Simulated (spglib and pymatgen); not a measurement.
```yaml
crystal:
  lattice:
    - [0.00000, 5.97350, 5.97350]
    - [5.97350, 0.00000, 5.97350]
    - [5.97350, 5.97350, 0.00000]
  atoms:
    - { symbol: Rb, position: [0.75000, 0.75000, 0.75000] }
    - { symbol: Rb, position: [0.25000, 0.25000, 0.25000] }
    - { symbol: Na, position: [0.50000, 0.50000, 0.50000] }
    - { symbol: Sc, position: [0.00000, 0.00000, 0.00000] }
    - { symbol: I, position: [0.75889, 0.24111, 0.24111] }
    - { symbol: I, position: [0.24111, 0.75889, 0.75889] }
    - { symbol: I, position: [0.24111, 0.75889, 0.24111] }
    - { symbol: I, position: [0.75889, 0.24111, 0.75889] }
    - { symbol: I, position: [0.24111, 0.24111, 0.75889] }
    - { symbol: I, position: [0.75889, 0.75889, 0.24111] }
```

**Question.** Compute the reciprocal basis b1, b2, b3 (a_i·b_j = 2π δ_ij).

**Answer.** rows in 1/Å:
```
-0.5259   0.5259   0.5259
 0.5259  -0.5259   0.5259
 0.5259   0.5259  -0.5259
```

Zone volume 0.5819 Å⁻³.

**Question.** How many irreducible k-points remain of a Γ-centred 7×7×7 mesh, with time reversal?

**Answer.** 20 of 343.

**Question.** Which high-symmetry points and path would a band plot use?

**Answer.** One answer among several that fit: the path of Hinuma et al. (seekpath, lattice type cF2): Γ–X, X–U, K–Γ, Γ–L, L–W, W–X.

| point | k1 | k2 | k3 |
|---|---|---|---|
| Γ | 0.0000 | 0.0000 | 0.0000 |
| X | 0.5000 | 0.0000 | 0.5000 |
| U | 0.6250 | 0.2500 | 0.6250 |
| K | 0.3750 | 0.3750 | 0.7500 |
| L | 0.5000 | 0.5000 | 0.5000 |
| W | 0.5000 | 0.2500 | 0.7500 |

The structure is the DFT-relaxed one (GGA, GGA+U or r2SCAN) of Materials Project entry mp-1114119. (spglib and pymatgen; tolerance 0.01 Å.)
